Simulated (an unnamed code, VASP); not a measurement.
# SnTe: VASP beside the unnamed code, part 2 of 2

One calculation is typed for both programs; each brings its own data sets. How far apart do they land? The cell is taken from a series of runs on this material, whose earlier steps may have relaxed, scaled, displaced or heated it; both programs get it as it stands.

VASP 6.6.1 and the unnamed code.

So far: Starting point; VASP: relaxation of cell and atoms, PBEsol.

## 3. The unnamed code: relaxation of cell and atoms, PBEsol

Level of this step: the unnamed code beside VASP: Kohn-Sham DFT, plane waves, PBEsol (unnamed code).

The unnamed code runs on its PAW soft_1 files.

The same cell, functional, mesh and smearing now go to the unnamed code.

Contents of input.yaml:

```yaml
crystal:
  lattice:
    - [0.0, 6.3, 6.3]
    - [6.3, 0.0, 6.3]
    - [6.3, 6.3, 0.0]
  atoms:
    - { symbol: Te, position: [0.25, 0.25, 0.25] }
    - { symbol: Te, position: [0.25, 0.25, 0.75] }
    - { symbol: Te, position: [0.25, 0.75, 0.25] }
    - { symbol: Te, position: [0.25, 0.75, 0.75] }
    - { symbol: Te, position: [0.75, 0.25, 0.25] }
    - { symbol: Te, position: [0.75, 0.25, 0.75] }
    - { symbol: Te, position: [0.75, 0.75, 0.25] }
    - { symbol: Te, position: [0.75, 0.75, 0.75] }
    - { symbol: Sn, position: [0.0, 0.0, 0.0] }
    - { symbol: Sn, position: [0.0, 0.0, 0.5] }
    - { symbol: Sn, position: [0.0, 0.5, 0.0] }
    - { symbol: Sn, position: [1.0, 0.5, 0.5] }
    - { symbol: Sn, position: [0.5, 0.0, 0.0] }
    - { symbol: Sn, position: [0.5, 1.0, 0.5] }
    - { symbol: Sn, position: [0.5, 0.5, 0.0] }
    - { symbol: Sn, position: [0.5, 0.5, 0.5] }
kpoints:
  mp_grid: { grid: [4, 4, 4] }
scf:
  occupations: { method: fermi_dirac, width: 0.02 }
hamiltonian:
  xc: pbesol
  pseudopotentials: { kind: paw, paw: { folder: soft_1 }, xc_functional: pbe }
basis:
  ecutwfc: 600
output:
  forces: true
  stress: true
relax:
  f_tol: 0.005
  max_steps: 70
  cell: { stress_tol: 0.02, p_target: 0 }
```

Run with:

```
dft run input.yaml --threads 4 --pin off --max-ram 10240MiB --backend cpu --events-out ev --progress --plain --runs-dir out
```

Numbers of over 12 decimals in the logs are rounded to 6 here.

Log:

```text
Engine: dft, aarch64-unknown-linux-gnu
Pseudopotentials: kind: paw
Pseudopotential: Te, paw, valence charge 16, recommended cutoff 420 eV (normal), soft_1/Te.paw
Pseudopotential: Sn, paw, valence charge 14, recommended cutoff 420 eV (normal), soft_1/Sn.paw
Functional definition: PBEsol
  exchange = pbesol_x
  correlation = pbesol_c
Crystal: 16 atoms, lattice volume = 500.094 Å³
Basis set: ecut = 600 eV, 16625 PW (Γ), exchange–correlation on 144×144×144 points (8 copies of the dense FFT grid, shifted against one another)
Bands: 144, of which v1, the nominal top of the filled ones, is band 120 counted from 1 (119 counted from 0)
Symmetry: 384 space group operations
Space group: Fm-3m (ITA 225), of the structure as read, at distance tolerance 7.9e-5 Å
k-points: 8 of 64
Non-local potential: Te, projectors of the file, l = 0: 2, l = 1: 2, l = 2: 2, l = 3: 1
Non-local potential: Sn, projectors of the file, l = 0: 2, l = 1: 2, l = 2: 2, l = 3: 1
PAW form: soft (Blöchl's): semilocal exchange-correlation on the pseudo side does not see the compensation charge
PAW frozen core: Te, regenerated for the run's functional, and the local potential with it (the file was generated under x = pbe(κ = 0.804, μ = 0.219515), c = pbe(β = 0.066725))
PAW frozen core: Sn, regenerated for the run's functional, and the local potential with it (the file was generated under x = pbe(κ = 0.804, μ = 0.219515), c = pbe(β = 0.066725))
PAW one-centre angular grid: Te, 590 points (default); XC on 64 Gauss nodes
PAW one-centre angular grid: Sn, 590 points (default); XC on 64 Gauss nodes
Initial density: superposition of atomic densities (chi_scale 0.1, normalization cell, long waves kept (reshape's long-wave potential 0.00 eV rms))
Initial wavefunctions: pseudopotential atomic-orbital guess
Functional: x = pbesol(κ = 0.804, μ = 0.123457), c = pbesol(β = 0.046)
SCF iter   1: F=—  HF=-102816.113231 eV  |F-HF|=—  |Δ(HF+E_count)|=         —  Δρ=1.06e-2  dr2=5.66e-1  ethr=3.10e-3  ⟨swp⟩=6.1  Hψ=4308  notcnv=0
preconditioner: auto → Resta (q_TF=auto, 2.414 Å⁻¹)  ε∞=4.5  [insulator: Δε(μ)=0.157 eV  Ē_g=7.988 eV  σ=0.020 eV  W_gap=0.96  n_scr=112 (ndim 8)  ℏωp=14.9 eV  f_vac=0.000  D(μ)=0.24/eV (n_scr^D=0)  ε∞_Penn≈4.5]
SCF iter   2: F=—  HF=-102816.067709 eV  |F-HF|=—  |Δ(HF+E_count)|=   4.55e-2  Δρ=6.54e-3  dr2=2.18e-1  ethr=2.36e-4  ⟨swp⟩=1.9  Hψ=1366  notcnv=0  defer=117
SCF iter   3: F=—  HF=-102816.062034 eV  |F-HF|=—  |Δ(HF+E_count)|=   5.68e-3  Δρ=9.20e-4  dr2=3.72e-3  ethr=9.08e-5  ⟨swp⟩=3.9  Hψ=2088  notcnv=0  defer=125
SCF iter   4: F=—  HF=-102816.063779 eV  |F-HF|=—  |Δ(HF+E_count)|=   1.75e-3  Δρ=6.45e-4  dr2=1.41e-3  ethr=1.55e-6  ⟨swp⟩=2.0  Hψ=2054  notcnv=0  defer=125
SCF iter   5: F=—  HF=-102816.062371 eV  |F-HF|=—  |Δ(HF+E_count)|=   1.41e-3  Δρ=1.73e-4  dr2=1.22e-4  ethr=5.87e-7  ⟨swp⟩=2.0  Hψ=1987  notcnv=0  defer=125
SCF iter   6: F=—  HF=-102816.062155 eV  |F-HF|=—  |Δ(HF+E_count)|=   2.16e-4  Δρ=3.76e-5  dr2=9.44e-6  ethr=5.10e-8  ⟨swp⟩=2.0  Hψ=1987  notcnv=0  defer=125
SCF iter   7: F=—  HF=-102816.062074 eV  |F-HF|=—  |Δ(HF+E_count)|=   8.03e-5  Δρ=1.16e-5  dr2=7.52e-7  ethr=3.93e-9  ⟨swp⟩=2.0  Hψ=1987  notcnv=0  defer=125
SCF iter   8: F=-102816.062074 eV  HF=-102816.062074 eV  |F-HF|=1.35e-9  |Δ(HF+E_count)|=   1.35e-7  Δρ=1.43e-6  dr2=1.49e-8  ethr=4.17e-11  ⟨swp⟩=5.0  Hψ=4265  notcnv=0
SCF 1 converged in 8 iterations: F = -102816.062074 eV  dr2 = 1.49e-8
  greatest PAW one-centre occupation: 0.998 electrons in one spin orbital (limit 2), on the Te atom at site 7 (counted from 0), in its partial waves of l = 2
relax step   1: F+E_penalty+E_count = -102816.06207436 eV  Δ(F+E_penalty+E_count) = +0.000e0 eV  max|allowed force component| = 8.376e-27 eV/Å  Δτ_max = 0.0000 Å  P = -0.255 GPa  Ω = 500.094 Å³  (8 SCF iters, dr2 threshold 1.00e-7 eV, accepted)
[...]
relax step   2: F+E_penalty+E_count = -102816.06324833 eV  Δ(F+E_penalty+E_count) = -1.174e-3 eV  max|allowed force component| = 1.230e-26 eV/Å  Δτ_max = 0.0000 Å  P = +0.184 GPa  Ω = 495.485 Å³  energy of the carried Pulay correction = +9.962e-5 eV  (5 SCF iters, dr2 threshold 1.63e-7 eV, accepted)
[...]
relax step   3: F+E_penalty+E_count = -102816.06429642 eV  Δ(F+E_penalty+E_count) = -1.048e-3 eV  max|allowed force component| = 3.455e-26 eV/Å  Δτ_max = 0.0000 Å  P = -0.002 GPa  Ω = 497.407 Å³  energy of the carried Pulay correction = +5.789e-5 eV  (4 SCF iters, dr2 threshold 8.48e-8 eV, accepted)
[...]
relax step   4: F+E_penalty+E_count = -102816.06423145 eV  Δ(F+E_penalty+E_count) = +6.497e-5 eV  max|allowed force component| = 6.144e-28 eV/Å  Δτ_max = 0.0000 Å  P = -0.002 GPa  Ω = 497.407 Å³  stress off target by 1.82e-3 GPa  SCF on the basis re-selected at this cell (its energy is not comparable with the rows above)  (5 SCF iters)
basis re-selected at this cell: Δ(F+E_penalty+E_count) = +6.497e-5 eV, ΔP = +0.000 GPa vs the last step (what re-selecting the basis moved, of the pressure what is left beyond the Pulay correction that the steps carried, after the strain that the cell walked since its last selection, with what the two solves' SCF thresholds leave and, on support functions, any second-order correction that the steps lacked; it is no m [...]
SCF converged after 5 iterations
Free energy (F): -102816.064231 eV
Harris-Foulkes:  -102816.064231 eV  (|F-HF|=0.00e0)
Internal energy: -102816.063782 eV  (E = F + TS)
E sigma→0 (E₀):  -102816.064007 eV
Entropy (-TS):   -0.000450 eV (-0.028 meV/atom)
Fermi energy:    9.667778 eV
--- Per-component energies (eV) ---
  E_band       = -2829.881163
  E_kinetic    = 2715.495744
  E_local      = -21395.143738  (includes V_loc(G=0)·N_el)
  E_nonlocal   = 1723.941460
  E_hartree    = 10664.869354
  E_xc         = -1971.607505
  E_vxc        = -1459.508372  (∫ρ·V_xc dr)
  E_paw        = -71106.578829  (= ΣΔE_a)
  E_vpaw       = -5744.405380  (= ΣTr[D̂ρ^β])
  E_aug_tail   = 0.000386  (compensation charges beyond the density's cutoff)
  E_ewald      = -23452.317860
  E_core_change = 5.277206  (= ΣΔE_core)
  E_smearing   = -0.000450  (= −TS)
  E_closure    = 0.000000  (closes the sum)
  Σ components = -102816.064231   (vs F -102816.064231, Δ=0.00e0)
--- Forces (eV/Å), atoms counted from 1 ---
  atom   1  Te     0.00000000     0.00000000     0.00000000
  atom   2  Te     0.00000000     0.00000000    -0.00000000
  atom   3  Te     0.00000000     0.00000000     0.00000000
  atom   4  Te     0.00000000    -0.00000000     0.00000000
  atom   5  Te    -0.00000000     0.00000000    -0.00000000
  atom   6  Te     0.00000000    -0.00000000     0.00000000
  atom   7  Te    -0.00000000    -0.00000000    -0.00000000
  atom   8  Te    -0.00000000     0.00000000     0.00000000
  atom   9  Sn     0.00000000     0.00000000    -0.00000000
  atom  10  Sn     0.00000000     0.00000000     0.00000000
  atom  11  Sn     0.00000000     0.00000000     0.00000000
  atom  12  Sn     0.00000000     0.00000000     0.00000000
  atom  13  Sn     0.00000000     0.00000000     0.00000000
  atom  14  Sn     0.00000000    -0.00000000     0.00000000
  atom  15  Sn     0.00000000     0.00000000     0.00000000
  atom  16  Sn     0.00000000    -0.00000000     0.00000000
  max |Σ_I F_I| component: 1.98e-27 eV/Å
--- Stress (GPa, compression-positive) ---
       -0.001821      -0.000000      -0.000000
       -0.000000      -0.001821      -0.000000
        0.000000       0.000000      -0.001821
  P = ⅓ Tr σ = -0.0018 GPa (-0.018 kbar)
--- Relaxed structure (3 steps of the walk, 3 accepted, 1 SCFs on fresh bases) ---
  F+E_penalty+E_count = -102816.06423145 eV   max|allowed force component| = 6.144e-28 eV/Å   (the final SCF, on the basis selected at the relaxed cell)
  cell:  # Å, volume = 497.4070 Å³
    - [0, 6.288696, 6.288696]
    - [6.288696, 0, 6.288696]
    - [6.288696, 6.288696, 0]
  atoms:
    - { symbol: Te, position: [0.250000, 0.250000, 0.250000] }
    - { symbol: Te, position: [0.250000, 0.250000, 0.750000] }
    - { symbol: Te, position: [0.250000, 0.750000, 0.250000] }
    - { symbol: Te, position: [0.25, 0.750000, 0.750000] }
    - { symbol: Te, position: [0.750000, 0.250000, 0.250000] }
    - { symbol: Te, position: [0.750000, 0.25, 0.750000] }
    - { symbol: Te, position: [0.750000, 0.750000, 0.25] }
    - { symbol: Te, position: [0.750000, 0.750000, 0.750000] }
    - { symbol: Sn, position: [0, 0, 0] }
    - { symbol: Sn, position: [0, 0, 0.500000] }
    - { symbol: Sn, position: [0.0, 0.500000, 0.0] }
    - { symbol: Sn, position: [1.000000, 0.500000, 0.500000] }
    - { symbol: Sn, position: [0.500000, 0.0, 0.0] }
    - { symbol: Sn, position: [0.500000, 1.000000, 0.500000] }
    - { symbol: Sn, position: [0.500000, 0.500000, 0.0] }
    - { symbol: Sn, position: [0.500000, 0.500000, 0.500000] }
```

Together with a second run for the bands and any earlier pass of the relaxation (not shown), it took 76 s on 4 threads of Arm Neoverse V2, shared host.

## 4. Side by side

Known differences besides the potentials themselves: the data sets hold 240 valence electrons in the unnamed code (on its PAW soft_1 files) and 160 in VASP; the cutoff is 600 eV in the unnamed code and 500 eV in VASP; the unnamed code makes its cores anew for this functional, VASP keeps those of its PBE data sets; the unnamed code adds a Pulay correction to the stress that steers its cell, VASP none. Total energies have different zeros and are not compared.

Both answers:

```tsv
quantity	unnamed code	VASP	difference
volume (Å³)	497.41	497.48	-0.01 %
edge a after relaxation, in the typed setting (Å)	8.894	8.894	+0.00 %
```

## 5. Results

```
difference in volume (relaxation of cell and atoms, PBEsol) : -0.014 %
```

**Reading.** The difference in volume is -0.014 % (relaxation of cell and atoms, PBEsol), within the 1.2 % picked in this series as the mark of a large difference, as far as the stopping tolerances let one tell. The data sets hold unlike numbers of valence electrons (240 in the unnamed code and 160 in VASP), so part of the differences may come from the potentials. How closely two codes agree says nothing of how well the functional describes the real material.

[Lines on the potential files, build, host, timing and source positions are cut from VASP's logs without a mark.]

[Logs are printed without paths, hosts, clocks, repeated set-up lines and the standing remarks that a program may print on its own settings, such as how far it seeks lower states.]

[Hosts, paths, dates, database ids (printed as entryN), source tags and the programs' standing remarks are cut or masked in the printed files.]

[VASP runs that did not converge can be left out without a line of their own.]
